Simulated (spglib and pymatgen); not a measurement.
```yaml
crystal:
  lattice:
    - [-2.20302, 3.47256, 3.74046]
    - [2.20302, -3.47256, 3.74046]
    - [2.20302, 3.47256, -3.74046]
  atoms:
    - { symbol: Er, position: [0.78004, 0.53004, 0.25000] }
    - { symbol: Er, position: [0.21996, 0.46996, 0.75000] }
    - { symbol: Zn, position: [0.21017, 0.16597, 0.04420] }
    - { symbol: Zn, position: [0.78983, 0.83403, 0.95580] }
    - { symbol: Zn, position: [0.62177, 0.16597, 0.45580] }
    - { symbol: Zn, position: [0.37823, 0.83403, 0.54420] }
```

Task: Convert this structure to an XYZ file.

Result: 
```xyz
6
Lattice="-2.2030 3.4726 3.7405 2.2030 -3.4726 3.7405 2.2030 3.4726 -3.7405" Properties=species:S:1:pos:R:3 pbc="T T T"
Er     0.0000     1.7363     3.9652
Er     2.2030     1.7363    -0.2247
Zn     0.0000     0.3070     1.2416
Zn     2.2030     3.1656     2.4989
Zn     0.0000     3.1656     1.2416
Zn     2.2030     0.3070     2.4989
```

The structure is the DFT-relaxed one (GGA, GGA+U or r2SCAN) of Materials Project entry mp-1025096. Analysis: spglib and pymatgen, 0.01 Å.
